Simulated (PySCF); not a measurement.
A structure optimised at PBE-D3(BJ)/def2-SVP, used in a PySCF frequency run:

```xyz
8

Nb    -0.1078     0.0158     0.0000
S      0.7116     2.0011     0.0000
Cl     0.4109    -1.0626     1.9580
Cl     0.4109    -1.0626    -1.9580
C     -2.2027     0.3658     0.0000
H     -2.5016     0.9439    -0.9003
H     -2.7170    -0.6213     0.0000
H     -2.5016     0.9439     0.9003
```
Charge 0, spin multiplicity 1.

Write its SMILES, formula and point group.

[CH3][Nb](=[S])([Cl])[Cl], CH3Cl2NbS, Cs

What are its rotational constants (standard atomic weights)?

1.5817, 1.3273, 1.0406 GHz
